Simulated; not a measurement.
# Screening in Cs2HgSe2 (Pbam), part 2 of 2

How strongly does Cs2HgSe2 (Pbam) screen? Routes: perturbation theory, a sum over states and the RPA step of G0W0.

Linear response on PBE, plane waves, PAW. Known limits of the many-body steps: not at the basis limit; no spin-orbit coupling; coarse k mesh.

So far. Step 2 (Response to a homogeneous field): One over ε∞ averages 0.25, near the quarter of exact exchange in PBE0. Step 3 (Independent-particle spectrum): The sum gives ε∞ = 6.40, 4.56 and 4.02 without local fields.

### 3. Independent-particle spectrum (continued)

Level of this step: independent-particle optics on PBE, plane waves, PAW; PAW set soft_1.

The ε₂ has structure finer than the step of the table below, so its rows give means over 1 eV, whole bins alone (the curve runs from 0 to 25 eV). Peaks (eV: height): xx 4.2: 17.2; yy 4.3: 4.89, 6.3: 6.04, 12.9: 2.85; zz 6.3: 6.80, 13.8: 2.66.

Independent particles, no local fields, Gaussian width 0.2 eV. Table of ε₂ by photon energy; means over each step:

```tsv
photon energy (eV)	xx	yy	zz
1	0	0	0
2	0.0835	0.0696	0.0867
3	5.47	1.94	0.746
4	11.8	3.94	1.73
5	6.89	3.30	3.32
6	2.86	5.01	5.23
7	2.12	4.75	4.16
8	1.37	2.33	2.84
9	1.01	1.24	2.02
10	1.49	1.29	1.46
11	1.61	1.53	1.35
12	1.76	1.96	1.83
13	2.36	2.74	2.15
14	2.13	2.39	2.55
15	2.08	1.74	2.13
16	1.41	1.47	1.45
17	0.721	0.800	0.860
18	0.543	0.624	0.800
19	0.465	0.496	0.518
20	0.401	0.424	0.392
21	0.339	0.386	0.377
22	0.332	0.337	0.330
23	0.262	0.289	0.279
24	0.224	0.312	0.274
```

The loss function has structure finer than the step of the table below, so its rows give means over 1 eV, whole bins alone (the curve runs from 0 to 25 eV). Peaks (eV: height): xx 8.1: 0.879, 18.6: 2.10; yy 8.6: 0.728, 18.7: 1.96; zz 9.4: 0.607, 19.7: 2.14.

Independent particles, no local fields, Gaussian width 0.2 eV. The loss function by photon energy; means over each step:

```tsv
photon energy (eV)	xx	yy	zz
1	0	0	0
2	7.6e-4	0.00180	0.00369
3	0.0404	0.0428	0.0290
4	0.0529	0.0941	0.0500
5	0.133	0.142	0.0904
6	0.302	0.128	0.114
7	0.468	0.208	0.246
8	0.724	0.441	0.343
9	0.589	0.660	0.486
10	0.329	0.392	0.494
11	0.431	0.337	0.429
12	0.335	0.284	0.298
13	0.376	0.323	0.350
14	0.448	0.419	0.367
15	0.474	0.575	0.468
16	0.618	0.638	0.640
17	1.18	1.15	1.11
18	1.83	1.60	1.25
19	1.96	1.85	1.90
20	1.87	1.69	1.93
21	1.56	1.45	1.47
22	1.29	1.24	1.26
23	1.11	0.926	0.934
24	0.750	0.800	0.747
```

### 4. RPA screening from the G0W0 run

G0W0 replaces the xc potential by the self-energy, built once from these orbitals. Only a window of levels is corrected, while the sums run over the empty bands that the input names. This step takes PAW set soft_1 files.

This step: G0W0 on PBE, plane waves, PAW; PAW set soft_1.

Input file input.yaml:

```yaml
crystal:
  lattice:
    - [8.1849, 0.0, 0.0]
    - [0.0, 10.3302, 0.0]
    - [0.0, 0.0, 4.7112]
  atoms:
    - { symbol: Cs, position: [0.39222, 0.83311, 0.5] }
    - { symbol: Cs, position: [0.60778, 0.16689, 0.5] }
    - { symbol: Cs, position: [0.89222, 0.66689, 0.5] }
    - { symbol: Cs, position: [0.10778, 0.33311, 0.5] }
    - { symbol: Hg, position: [0.5, 0.5, 0.0] }
    - { symbol: Hg, position: [0.0, 0.0, 0.0] }
    - { symbol: Se, position: [0.23025, 0.59445, 0.0] }
    - { symbol: Se, position: [0.76975, 0.40555, 0.0] }
    - { symbol: Se, position: [0.73025, 0.90555, 0.0] }
    - { symbol: Se, position: [0.26975, 0.09445, 0.0] }
kpoints:
  mp_grid: { grid: [2, 2, 4] }
hamiltonian:
  xc: pbe
  pseudopotentials: { kind: paw, paw: { folder: soft_1 } }
scf:
  occupations: { method: fixed }
gw:
  n_empty_bands: 904
  ecut_chi: 100.0
  qp_bands: [v3, c3]
  qp_kpoints: band_edges
  screening: { model: contour_deformation }
```

The run is started by

```console
> dft run input.yaml --threads 2 --pin off --max-ram 92160MiB --backend cuda --events-out ev --progress --plain --runs-dir out --devices 1 --max-vram 13GiB
```

Numbers of over 12 decimals in the logs are rounded to 6 here.

Output:

```text
GPUs: using 1 of 1 available (devices: 1).
[...]
GPU FFT provider: cuFFT
GPU libraries: cuBLAS 13.8.2, cuFFT 12.4.0, cuSOLVER 12.3.4
Crystal: 10 atoms, lattice volume = 398.340 Å³
Basis set: ecut = 420 eV, 7743 PW (Γ)
Bands: 84, of which v1, the nominal top of the filled ones, is band 70 counted from 1 (69 counted from 0)
Symmetry: 8 space group operations
[...]
k-points: 12 of 16
[...]
1    69      4.8464   -17.2206     2.0825   -14.1659  0.7506     3.8489     3.8742  root
[...]
11    70      5.0727   -17.5896     2.0290   -14.6114  0.7527     4.1013     4.1236  root
    11    71      7.5731    -5.0437    -3.0349    -8.3459  0.8119     7.8415     7.8405  root
    11    72      7.5731    -5.0437    -3.0349    -8.3459  0.8119     7.8415     7.8405  root
    11    73      8.3470   -10.3413    -3.3543   -14.4101  0.7874     9.0708     9.0615  root
[key lines of the parts left out:]
SCF converged after 10 iterations
Free energy (F): -72199.938719 eV
Fermi energy:    5.173163 eV
```

The job ended after 1.8 min (1 × NVIDIA H100 80GB HBM3 (shared by 6 runs) with 2 threads of AMD EPYC 7R13 (Zen 3), shared host; peak memory 4.5 GiB).

Numbers from this step:

| Item | Value |
| --- | --- |
| bands summed | 974 |
| RPA ε∞ on this mesh (eigenvalues) | 3.318, 3.607, 4.579 |
| plane waves in the screening matrix | 923 |
| G0W0 gap on the mesh | 3.437 eV |
| k of the valence top | -0.5, 0, 0 |
| k of the conduction bottom | 0, 0, 0 |
| starting gap on the mesh | 2.004 eV |
| least direct G0W0 gap on the computed points | 3.472 eV |

The gap on the mesh goes from 2.00 eV to 3.44 eV, a correction of +1.43 eV. Between the two edge states, bare exchange in place of the xc potential would open the gap by 6.40 eV, and correlation takes back 4.97 eV.

Mean over the mesh in bins of 0.25 1/Å. Static inverse dielectric function, diagonal against length of q+G:

```tsv
length of q+G (Å⁻¹)	static inverse dielectric function, diagonal
0.32	0.317
0.52	0.322
0.78	0.396
1.01	0.458
1.27	0.530
1.52	0.598
1.76	0.660
2.01	0.717
2.26	0.763
2.50	0.801
2.76	0.833
3.00	0.860
3.25	0.883
3.50	0.903
3.76	0.920
4.01	0.934
4.26	0.947
4.50	0.958
4.75	0.967
5.00	0.974
```

### 5. The values together

Times are wall times on 1 × NVIDIA H100 80GB HBM3 (shared by 6 runs) with 2 threads of AMD EPYC 7R13 (Zen 3), shared host, good to a factor of about two.

```tsv
method	mesh	ε∞, low	middle	high	mean	time
perturbation theory (local fields and xc kernel)	4×2×4 (response on 192 points)	3.57	3.90	5.01	4.16	83 s
sum over states (no local fields)	4×2×6	4.02	4.56	6.40	4.99	3.1 min
RPA with local fields, on the GW mesh	2×2×4	3.32	3.61	4.58	3.83	1.8 min
```

### 6. What came out

| Item | Value |
| --- | --- |
| perturbation theory (local fields and xc kernel) | 3.57, 3.90, 5.01 |
| sum over states (no local fields) | 4.02, 4.56, 6.40 |
| RPA with local fields, on the GW mesh | 3.32, 3.61, 4.58 |

In words: Mean Born effective charge: Cs1 1.28, Hg5 0.75, Se7 -1.65 e. The ε₂ (xx) has its highest peak at 4.2 eV. Distinct peaks of the loss function (xx) stand at 8.1 and 18.6 eV; the one at 18.6 eV is strongest. The sum without local fields gives 4.99 in the mean against 4.16 by perturbation theory; local fields lower ε∞ and the xc kernel gives part of it back, though the sum also carries the error of its own mesh. The RPA values on the 2×2×4 mesh average 0.92 times those of perturbation theory (means 3.83 and 4.16, which can hide unlike anisotropies). Without the xc kernel RPA should lie a little lower, as the mean does. Ions are clamped, so the lattice part of the static constant is not in these numbers.

[Paths, hosts, dates, memory and timing lines, banners, echoed tables and standing remarks are left out of the program output.]

[Logs are printed without paths, hosts, clocks, repeated set-up lines and the standing remarks that a program may print on its own settings, such as how far it seeks lower states.]

[Runs of the session that timed out or met a known fault of the program may be left out.]

[Cells called generated may have been cut or substituted from an entry of the Crystallography Open Database or the Materials Project.]

[Hosts, paths, dates, database ids (printed as entryN), source tags and the programs' standing remarks are cut or masked in the printed files.]
